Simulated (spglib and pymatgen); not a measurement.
This cell was written in a non-standard basis with a shifted origin.

```yaml
crystal:
  lattice:
    - [-2.34487, 12.16056, 1.71330]
    - [6.56773, -11.13377, -3.22164]
    - [6.70283, -4.39220, -5.26912]
  atoms:
    - { symbol: Au, position: [0.32096, 0.67212, 0.50871] }
    - { symbol: In, position: [0.10512, 0.67212, 0.50871] }
    - { symbol: In, position: [0.95315, 0.17212, 0.50871] }
    - { symbol: In, position: [0.45315, 0.17212, 0.50871] }
    - { symbol: Sr, position: [0.72005, 0.67212, 0.50871] }
```

Task: Find the space group, the conventional cell and the occupied Wyckoff positions.

Result: Tetragonal, point group 4mm, Pearson symbol tI10; the primitive cell holds 5 atoms. Sites, in one of the equivalent choices of origin:

Space group I4mm (No. 107); a = b = 4.6002 Å, c = 12.5025 Å, α = β = γ = 90.00°

```json
[
 {"atom": "Sr", "site": "2a", "symmetry": "4mm", "x": "0.0000", "y": "0.0000", "z": "0.9979"},
 {"atom": "In", "site": "4b", "symmetry": "2mm.", "x": "0.0000", "y": "0.5000", "z": "0.2310"},
 {"atom": "In", "site": "2a", "symmetry": "4mm", "x": "0.0000", "y": "0.0000", "z": "0.3830"},
 {"atom": "Au", "site": "2a", "symmetry": "4mm", "x": "0.0000", "y": "0.0000", "z": "0.5988"}
]
```

Coordinates from mp-1218236 of the Materials Project (computed, not measured). Analysis: spglib and pymatgen, 0.01 Å.
